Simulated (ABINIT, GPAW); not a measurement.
An ABINIT input for a self-consistent single point of FeH3 (Pm-3n, 8 atoms in the cell) (DFT, LDA (PW92), plane waves, norm-conserving pseudopotentials (PseudoDojo nc-sr-04 LDA standard)):

```
# FeH3, PseudoDojo nc-sr-04 LDA standard
pp_dirpath "./"
pseudos "Fe.upf, H.upf"
acell 6.2072400933 6.2072400933 6.2072400933
rprim
         1.0000000000    0.0000000000    0.0000000000
         0.0000000000    1.0000000000    0.0000000000
         0.0000000000    0.0000000000    1.0000000000
natom 8
ntypat 2
znucl 26 1
typat 1 1 2 2 2 2 2 2
xred
         0.5000000000    0.5000000000    0.5000000000
         0.0000000000    0.0000000000    0.0000000000
         0.5000000000    0.0000000000    0.7500000000
         0.5000000000    0.0000000000    0.2500000000
         0.7500000000    0.5000000000    0.0000000000
         0.2500000000    0.5000000000    0.0000000000
         0.0000000000    0.7500000000    0.5000000000
         0.0000000000    0.2500000000    0.5000000000
ecut 1225 eV
nsppol 2
spinat
      0 0 4
      0 0 4
      0 0 0
      0 0 0
      0 0 0
      0 0 0
      0 0 0
      0 0 0
occopt 7
tsmear 0.05 eV
nband 30
kptopt 1
ngkpt 8 8 8
nshiftk 1
shiftk 0 0 0
nstep 80
toldfe 1.0e-09
prtwf 0
prtden 0
prtvol 1
```

Q: Write the same calculation as an input for GPAW.

A: This is the input that was run; spellings and numerical settings could be chosen otherwise.

```python
from ase import Atoms
from ase.units import GPa
from gpaw import GPAW, PW

atoms = Atoms(['Fe', 'Fe', 'H', 'H', 'H', 'H', 'H', 'H'],
              cell=[[3.284730, 0.000000, 0.000000],
                    [0.000000, 3.284730, 0.000000],
                    [0.000000, 0.000000, 3.284730]],
              positions=[[1.642365, 1.642365, 1.642365],
                         [0.000000, 0.000000, 0.000000],
                         [1.642365, 0.000000, 2.463548],
                         [1.642365, 0.000000, 0.821183],
                         [2.463548, 1.642365, 0.000000],
                         [0.821183, 1.642365, 0.000000],
                         [0.000000, 2.463548, 1.642365],
                         [0.000000, 0.821183, 1.642365]],
              pbc=True)

atoms.set_initial_magnetic_moments([4.0, 4.0, 0.0, 0.0, 0.0, 0.0, 0.0, 0.0])

calc = GPAW(spinpol=True,
            mode=PW(800),
            xc='LDA',
            kpts={'size': (8, 8, 8), 'gamma': True},
            occupations={'name': 'methfessel-paxton', 'width': 0.05, 'order': 0},
            nbands=-16,
            convergence={'density': 1e-05, 'energy': 1e-05},
            symmetry={'symmorphic': False, 'tolerance': 0.0005},
            maxiter=150,
            txt='-')

atoms.calc = calc

energy = atoms.get_potential_energy()
print('Energy (eV):', round(energy, 6))
forces = atoms.get_forces()
print('Forces (eV/Ang):')
print(forces.round(5))
stress = atoms.get_stress()
print('Stress (GPa, Voigt):', (stress / GPa).round(4))
```

Basis settings and potentials, where a program has them, do not carry over. This input uses DFT LDA (Perdew-Wang 92), plane waves, GPAW PAW datasets LDA (gpaw-data 1.0.1). LDA parametrisations can differ slightly between programs. Both were run: pressure -12.37 GPa in ABINIT and -11.56 in GPAW; size of the net moment 0.08 μB/atom in ABINIT and 0.04 in GPAW.

On GPAW: the starting cell comes from a database of computed structures (which also holds hypothetical and non-ambient phases and stackings), without a prior relaxation at this level. The moments shrank to a small part of their start, a low-spin state that need not be the lowest. With a pressure of about -12 GPa the cell is away from its equilibrium volume at this level.

On ABINIT: the starting cell comes from a database of computed structures (which also holds hypothetical and non-ambient phases and stackings), without a prior relaxation at this level. The moments shrank to a small part of their start, a low-spin state that need not be the lowest. With a pressure of about -12 GPa the cell is away from its equilibrium volume at this level.
